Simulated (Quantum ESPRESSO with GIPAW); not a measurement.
# How thick must a C(111) film be? 13C of the uppermost C, faces capped with F

Films of N (111) bilayers of C, one surface cell wide, carry one F on each dangling bond of both faces, with about 11 Å of vacuum between repeats; the in-plane cell is held. GIPAW with PBEsol and plane-wave PAW files from pslibrary 1.0.0 recipes (C n, F n), cutoffs 55 and 330 Ry, a 9×9×1 mesh in every shielding run (Quantum ESPRESSO with GIPAW, a patched development version), without spin-orbit coupling. Atoms are relaxed in pw.x in each fixed cell, with a coarser mesh and a lower wave cutoff. The cells were built for this series from an entry of the Crystallography Open Database, taken as a prototype, and need not be stable phases. The program leaves out the mean induced field of the cell. For a free-standing film that term is −(4π/3)(χxx + χyy), with the susceptibility per volume of the cell, vacuum included; it is added here from the valence susceptibility of each run, a rough estimate on PAW files. The last column is the program's value plus this term, each rounded.

One member of the series, C3F (P-3m1) at 3 bilayers, as used in the shielding run:

```
C F
1.0
     2.52000    0.00000    0.00000
    -1.26000    2.18238    0.00000
     0.00000    0.00000   18.38954
C F
6 2
Direct
  0.00000 0.00000 0.37480
  0.33333 0.66667 0.40212
  0.33333 0.66667 0.48607
  0.66667 0.33333 0.51393
  0.66667 0.33333 0.59788
  0.00000 0.00000 0.62520
  0.00000 0.00000 0.30042
  0.00000 0.00000 0.69958
```

```csv
N,1/N,atoms,film term (ppm),σ_iso of the uppermost C (ppm)
1,1.0000,4,2.99,83.04
2,0.5000,6,4.08,77.39
3,0.3333,8,5.18,?
4,0.2500,10,5.89,76.53
5,0.2000,12,6.43,76.67
6,0.1667,14,6.86,76.75
7,0.1429,16,7.22,76.80
8,0.1250,18,7.51,76.83
```

**Task.** Fit σ_iso of the uppermost C against x, the inverse of the number of bilayers; judge whether a straight line is enough, and predict the withheld row (x = 0.3333).

1. The 7 known rows give Σx = 2.3846, Σy = 544.01, Σx² = 1.41633430 and Σxy = 189.574195.

2. Slope b = (nΣxy − ΣxΣy)/(nΣx² − (Σx)²) = 7.0419 and intercept a = (Σy − bΣx)/n = 75.3169 ppm.

3. Residuals y − a − bx, in the order of the table: +0.68, -1.45, -0.55, -0.06, +0.26, +0.48, +0.63 ppm; r.m.s. 0.71 ppm, R² = 0.894. They bend, and a quadratic term takes most of them away: y = 77.360880 − 5.751061 x + 11.43644 x², r.m.s. 0.047 ppm. The parabola has its minimum at x = 0.251, inside the range, and the rows turn too.

4. At x = 0.3333, inside the fitted range, the line gives 77.66 ppm and the parabola 76.71 ppm.

5. The run gives 76.41 ppm. The line misses by +1.25 ppm, the parabola by +0.30 ppm; that is 6.5 times the r.m.s. of the parabola. Verdict: a line is not enough; the parabola both fits and predicts better.

Between the two thickest films of the table the value still moves by 0.03 ppm. The intercept at 1/N = 0 is an extrapolation that holds only if the form in 1/N does.

Measured cost of this study's runs, whether or not they are used above (PBEsol), on shared hosts:

| program | run | atoms | k-mesh | cutoff | hardware | runs | wall time |
| --- | --- | --- | --- | --- | --- | --- | --- |
| Quantum ESPRESSO's pw.x | relaxation of atoms | 6 to 18 | 5×5×1 | 50 Ry | 4 MPI ranks of Arm Neoverse V1 | 4 | 20 s to 3.3 min each |
| Quantum ESPRESSO's pw.x | SCF | 6 to 18 | 9×9×1 | 55 Ry | 4 MPI ranks of Arm Neoverse V1 | 4 | 8 to 42 s each |
| Quantum ESPRESSO's gipaw.x | NMR shieldings | 6 to 18 | 9×9×1 | 55 Ry | 4 MPI ranks of Arm Neoverse V1 | 4 | 86 s to 9 min each |
| Quantum ESPRESSO's pw.x | relaxation of atoms | 4 to 16 | 5×5×1 | 50 Ry | 4 MPI ranks of Arm Neoverse V2 | 4 | 8.1 s to 1.9 min each |
| Quantum ESPRESSO's pw.x | SCF | 4 to 16 | 9×9×1 | 55 Ry | 4 MPI ranks of Arm Neoverse V2 | 4 | 4.3 to 24 s each |
| Quantum ESPRESSO's gipaw.x | NMR shieldings | 4 to 16 | 9×9×1 | 55 Ry | 4 MPI ranks of Arm Neoverse V2 | 4 | 36 s to 5.5 min each |

Each time is that of one step. Some steps read the files of earlier runs, which need not all be listed here.

[Logs are printed without paths, hosts, clocks, repeated set-up lines and the standing remarks that a program may print on its own settings, such as how far it seeks lower states.]

[Hosts, paths, dates, database ids (printed as entryN), source tags and the programs' standing remarks are cut or masked in the printed files.]

[This study's Quantum ESPRESSO runs used a patched development version (8.0dev).]
